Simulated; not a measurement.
A self-consistent single point of a (101) slab of ZrS2 (cut from a parent of space group no. 164; 6 atoms in the cell) with the program.

Computed with PBE (plane waves, PAW).

The change in words: vacuum of 6 angstrom (first run: 14 Å). Reference geometry:
```
ZrS2
1.0
    3.70098     0.00000     0.00000
   -1.85049     6.85256     0.00000
    0.00000     0.00000    19.24850
Zr S
2 4
Direct
  0.74215   0.98430   0.42661
  0.13277   0.76553   0.57339
  0.57630   0.65260   0.48954
  0.90801   0.31601   0.36367
  0.96691   0.43382   0.63633
  0.29862   0.09724   0.51046
```

Reference input (self-consistent single point, DFT, PBE, plane waves, default PAW files): basis.ecutwfc = 420 eV; kpoints.mp_grid.grid = 6 6 1; hamiltonian.xc = pbe; hamiltonian.pseudopotentials = {kind: paw} (the program's default PAW files); scf.occupations.method = methfessel_paxton; scf.occupations.width = 0.1 eV; efield.axis = 3; efield.dipole_correction = true. This run's input differs from it in these lines:

Input for the program:
```diff
@@ -5,10 +5,10 @@
     - [-1.85048900, 6.85256100, 0.00000000]
-    - [0.00000000, 0.00000000, 19.24850000]
+    - [0.00000000, 0.00000000, 11.24848800]
   atoms:
-    - { symbol: Zr, position: [0.74215200, 0.98430400, 0.42660500] }
-    - { symbol: Zr, position: [0.13276700, 0.76553400, 0.57339500] }
-    - { symbol: S, position: [0.57629700, 0.65259500, 0.48953900] }
-    - { symbol: S, position: [0.90800700, 0.31601300, 0.36366500] }
-    - { symbol: S, position: [0.96691200, 0.43382400, 0.63633500] }
-    - { symbol: S, position: [0.29862100, 0.09724300, 0.51046100] }
+    - { symbol: Zr, position: [0.74215200, 0.98430400, 0.37440600] }
+    - { symbol: Zr, position: [0.13276700, 0.76553400, 0.62559400] }
+    - { symbol: S, position: [0.57629700, 0.65259500, 0.48209900] }
+    - { symbol: S, position: [0.90800700, 0.31601300, 0.26670200] }
+    - { symbol: S, position: [0.96691200, 0.43382400, 0.73329800] }
+    - { symbol: S, position: [0.29862100, 0.09724300, 0.51790100] }
 basis:
```

Output (repeated stretches shortened):

```
SCF iter   1: F=—  HF=-11978.100846 eV  |F-HF|=—  |Δ(HF+E_count)|=         —  Δρ=3.19e-3  dr2=3.87e-2  ethr=1.77e-3  p=0.000 e·Å  D=1.03e-7 V/Å  ΔV_dip=-0.00 eV  dr2_dipole=2.73e-9  V_vac-E_F(+/−)=5.32/5.32 eV  ⟨swp⟩=5.2  Hψ=1639  notcnv=0
all-band conjugate gradients solve this SCF's bands
efield: sawtooth ramp at fractional position 0.9500 (placed from the atoms, in the widest stretch of the axis that holds none …
   [... lines left out ...]
WARN: efield: at this solve's end the planar-averaged density reaches 1.30e-2 e/Å³ inside the ramp window [0.8611, 0.1389] (bound 1e-5 e/Å³) …
SCF 1 converged in 9 iterations: F = -11978.098263 eV  dr2 = 1.29e-8
Stability not checked (fill_not_monotonic)
Free energy (F): -11978.098263 eV
Internal energy: -11978.093845 eV  (E = F + TS)
E sigma→0 (E₀):  -11978.097158 eV
Entropy (-TS):   -0.004418 eV (-0.736 meV/atom)
Fermi energy:    1.090862 eV
Dipole field:    D = 0.000007 V/Å  (p = 0.000011 e·Å, saw-weighted, corrected)
Work function:   Φ+ = withheld (plateau slope 1.0e0 eV/Å)   Φ− = withheld (plateau slope 1.0e0 eV/Å)
Levels:          The Fermi level and band energies are counted from a zero that moves with the ramp; work functions are not
   [... lines left out ...]
--- Forces (eV/Å), atoms counted from 1 ---
  atom   1  Zr     0.00000000     3.25635095     0.78562386
  atom   2  Zr    -0.00000000    -3.25635302    -0.78563362
  atom   3  S      0.00000000     0.28028642     0.79036567
  atom   4  S     -0.00000000    -2.42690266     0.77814761
  atom   5  S      0.00000000     2.42690577    -0.77814965
  atom   6  S     -0.00000000    -0.28029143    -0.79036028
```

The run converged in 9 iterations. Against the reference run the free energy rises by 1.6 meV/atom and the largest force moves little (3.352 to 3.350 eV/Å).

The starting cell comes from a database of computed structures (which also holds hypothetical and non-ambient phases and stackings), without a prior relaxation at this level. The slab is cut from that crystal, and its faces are unrelaxed. Its lattice was rescaled in the plane by a random factor within 2.5 % of one. Spin polarisation is off, though cut faces can carry moments; the slab shows no gap. Forces in this geometry exceed 1 eV/Å.
